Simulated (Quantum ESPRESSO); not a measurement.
Quick settings and what they miss: BaGe3 (P1, 8 atoms in the cell)

Self-consistent single point.

```yaml
crystal:
  lattice:
    - [6.89162, 0.00000, 0.00000]
    - [-3.44581, 5.96832, 0.00000]
    - [0.00000, 0.00000, 5.07584]
  atoms:
    - { symbol: Ba, position: [0.64931, 0.30764, 0.25484] }
    - { symbol: Ba, position: [0.33941, 0.67632, 0.77048] }
    - { symbol: Ge, position: [0.89181, 0.75469, 0.74743] }
    - { symbol: Ge, position: [0.11639, 0.22482, 0.24618] }
    - { symbol: Ge, position: [0.13011, 0.89414, 0.23912] }
    - { symbol: Ge, position: [0.88525, 0.13101, 0.73512] }
    - { symbol: Ge, position: [0.25391, 0.14360, 0.74923] }
    - { symbol: Ge, position: [0.73381, 0.86777, 0.25759] }
```

Computed with PBEsol, PSlibrary PAW (PBE) pseudopotentials (plane waves; Quantum ESPRESSO 7.5).

Base settings: ecutwfc = 45 Ry; ecutrho = 270 Ry; occupations = smearing; smearing = marzari-vanderbilt; degauss = 0.019992 Ry; input_dft = pbesol; potentials = {Ba: Ba.pbe-spn-kjpaw_psl.1.0.0.UPF, Ge: Ge.pbe-n-kjpaw_psl.1.0.0.UPF}; K_POINTS = automatic 3 3 3 0 0 0; conv_thr = 1e-10 Ry; mixing_beta = 0.7.

Tight run (finer mesh or higher cutoff; not a proven limit): ecutwfc: 45 Ry → 63 Ry; ecutrho: 270 Ry → 378 Ry; conv_thr: 1e-10 Ry → 7.3e-11 Ry; K_POINTS: automatic 3 3 3 0 0 0 → automatic 5 5 5 0 0 0. It gave Fermi level (on the code's own zero) 7.55 eV; pressure 0.44 GPa; largest force (vector length) 2.221 eV/Å.

Quick runs, as changes from the base:
- A: the base itself
- B: ecutwfc: 45 Ry → 22 Ry; ecutrho: 270 Ry → 132 Ry; smearing: marzari-vanderbilt → fermi-dirac; degauss: 0.019992 Ry → 0.0147 Ry; K_POINTS: automatic 3 3 3 0 0 0 → automatic 2 2 2 0 0 0
- C: ecutwfc: 45 Ry → 36 Ry; ecutrho: 270 Ry → 216 Ry; smearing: marzari-vanderbilt → gaussian; degauss: 0.019992 Ry → 0.036749 Ry; K_POINTS: automatic 3 3 3 0 0 0 → automatic 2 2 2 0 0 0
- D: ecutwfc: 45 Ry → 22 Ry; ecutrho: 270 Ry → 132 Ry; K_POINTS: automatic 3 3 3 0 0 0 → automatic 4 4 4 0 0 0

Energies are extrapolated to zero smearing width, which holds to low order in the width alone (under cold and Methfessel-Paxton smearing the free energy itself is taken).

Dashes: time of B, C, under 30 s.

The count of work is k-points × plane waves × bands × iterations; it is no time. Core times come from one kind of shared machine and are given to one figure; runs under 30 s give none.

The starting cell comes from a database of computed structures (which also holds hypothetical and non-ambient phases and stackings), without a prior relaxation at this level. Its atoms were displaced at random from the sites of space group no. 194. In the base run, forces exceed 1 eV/Å. Without a gap this mesh is coarse (it stands for a supercell whose shortest vector is 15 Å).

```csv
run,energy less tight (meV/atom),pressure less tight (GPa),largest miss in a force vector (eV/Å),count of work / tight,core time / tight (rough)
A,-87.4,-0.67,0.384,0.11,0.2
B,51.4,0.09,0.477,0.018,–
C,39.8,0.17,0.458,0.039,–
D,50.4,-0.16,0.635,0.089,0.1
```

Among the runs at the tight run's level, the energy misses run from 39.8 to 87.4 meV/atom.

Left out of this page: 2 runs of the series stopped by limits of time or memory.
